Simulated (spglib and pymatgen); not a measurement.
## Sr2CrWO6 in I4/mmm

```cif
data_Cr2O12Sr4W2
_chemical_formula_sum 'Sr4 Cr2 W2 O12'
_space_group_name_H-M_alt 'I4/mmm'
_space_group_IT_number 139
_space_group_name_Hall '-I 4 2'
_cell_length_a 5.69282
_cell_length_b 5.69282
_cell_length_c 7.89242
_cell_angle_alpha 90.000
_cell_angle_beta 90.000
_cell_angle_gamma 90.000
loop_
_atom_site_label
_atom_site_type_symbol
_atom_site_symmetry_multiplicity
_atom_site_Wyckoff_symbol
_atom_site_fract_x
_atom_site_fract_y
_atom_site_fract_z
_atom_site_occupancy
Sr1 Sr 4 d 0.00000 0.50000 0.25000 1
Cr1 Cr 2 b 0.00000 0.00000 0.50000 1
W1 W 2 a 0.00000 0.00000 0.00000 1
O1 O 8 h 0.25150 0.25150 0.00000 1
O2 O 4 e 0.00000 0.00000 0.24635 1
```

Decompose the zone-centre vibrations into irreducible representations and say which are IR or Raman active.

Point group 4/mmm, 10 atoms in the primitive cell, 30 modes. Γ = 2A1g + A2g + 2B1g + B2g + 3Eg + 5A2u + B1u + 6Eu. Acoustic: A2u + Eu. IR active: 4A2u + 5Eu. Raman active: 2A1g + 2B1g + B2g + 3Eg. Silent: A2g + B1u. (Labels as in phonopy's character tables, standard setting.)

The structure is the DFT-relaxed one (GGA, GGA+U or r2SCAN) of Materials Project entry mp-1207052. By spglib and pymatgen, symprec 0.01 Å.
